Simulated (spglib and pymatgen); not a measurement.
Space group P6/mmm (No. 191); a = 5.059 Å, b = 5.059 Å, c = 9.691 Å, α = 90.00°, β = 90.00°, γ = 120.00°

```
atom  site  symmetry       x       y       z
----  ----  --------  ------  ------  ------
Sm      1a     6/mmm  0.0000  0.0000  0.0000
Sm      2e       6mm  0.0000  0.0000  0.3405
Co      2c      -6m2  0.3333  0.6667  0.0000
Co      3g       mmm  0.5000  0.5000  0.5000
Co      6i       2mm  0.5000  0.5000  0.2026
B       4h       3m.  0.3333  0.6667  0.3498
```

Task: List all atoms of the conventional cell.

Result: 18 atoms, in fractional coordinates:

```tsv
atom	x	y	z
Sm	0.0000	0.0000	0.0000
Sm	0.0000	0.0000	0.3405
Sm	0.0000	0.0000	0.6595
Co	0.3333	0.6667	0.0000
Co	0.6667	0.3333	0.0000
Co	0.0000	0.5000	0.5000
Co	0.5000	0.0000	0.5000
Co	0.5000	0.5000	0.5000
Co	0.0000	0.5000	0.2026
Co	0.0000	0.5000	0.7974
Co	0.5000	0.0000	0.2026
Co	0.5000	0.0000	0.7974
Co	0.5000	0.5000	0.2026
Co	0.5000	0.5000	0.7974
B	0.3333	0.6667	0.3498
B	0.3333	0.6667	0.6502
B	0.6667	0.3333	0.3498
B	0.6667	0.3333	0.6502
```

Structure: Materials Project mp-1189913, relaxed with DFT. Analysis: spglib and pymatgen, 0.01 Å.
